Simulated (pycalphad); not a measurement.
All values are pycalphad results on the COST 507 light-alloy database (1999) (1 atm), not direct measurements. The database dates from 1999; later assessments differ in places, in temperatures and in the compounds included. Phase fractions are per mole of atoms. Diffusion is slow at the low end, where real alloys seldom reach equilibrium.

Q: Give the equilibrium state of Al-8.97Cu-7.7Mg (at.%) at 127 °C.

A: fcc, fraction 0.654, with 0.01 Cu, 0.06 Mg at.%; SPHASE, fraction 0.306, with 25.0 Cu, 25.0 Mg at.%; ALCU_THETA, fraction 0.039, with 33.3 Cu, no Mg at.%.

Q: Give the equilibrium state of Al-8.97Cu-7.7Mg (at.%) at 527 °C.

A: liquid, fraction 0.641, with 13.0 Cu, 10.3 Mg at.%; fcc, fraction 0.359, with 1.8 Cu, 3.0 Mg at.%.

Database names, with the compositions (at.%) that they take in these runs: SPHASE: Al 50 Cu 25 Mg 25; ALCU_THETA: Al 67 Cu 32. An entry "none" or "no" means that the model of the phase leaves that element out.
